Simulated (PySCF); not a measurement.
The numbers are results of TPSSh-D3(BJ)/def2-TZVP // CAM-B3LYP-D3(BJ)/def2-TZVP (PySCF), not measurements. Isolated molecules, 0 K electronic values unless said otherwise. One relaxed conformer stands for a flexible species; it need not be the lowest. Delta-SCF ions had no search for a lower state. Excitations are Tamm–Dancoff values on a coarser integration grid. The basis has no diffuse functions, so Rydberg states are missing or too high.

Reference species (SMILES): `B(=B)BC` (neutral, multiplicity 1).

The LUMO is -4.30 eV, the vertical ionisation energy (Delta-SCF) is 8.01 eV and the S1 excitation (TDA) is 0.48 eV.

Changed species: `BB1BC1`.

Task: What does the change do to the LUMO, vertical ionisation energy (Delta-SCF) and S1 excitation (TDA)?

Result: the LUMO rises by 1.98 eV, to -2.32 eV; the vertical ionisation energy (Delta-SCF) goes up by 1.42 eV, to 9.43 eV; the S1 excitation (TDA) increases by 3.48 eV, to 3.96 eV.
